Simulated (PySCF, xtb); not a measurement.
SbH2F, SMILES [SbH2][F].

GFN2-xTB in xtb at its own geometry gives an orbital gap of 4.38 eV and a dipole moment of 3.85 D.

Coordinates come from a PBE0-D3(BJ)/def2-TZVP optimisation. The def2 effective core potentials stand for the cores of Sb; spin–orbit coupling is left out.

### Question
What does HF/def2-TZVPD (PySCF) give? (Estimate from the structure and the level; the computed values follow.)

### Answer
gap 11.51 eV (levels -10.40 and 1.11 eV), dipole 2.74 D.
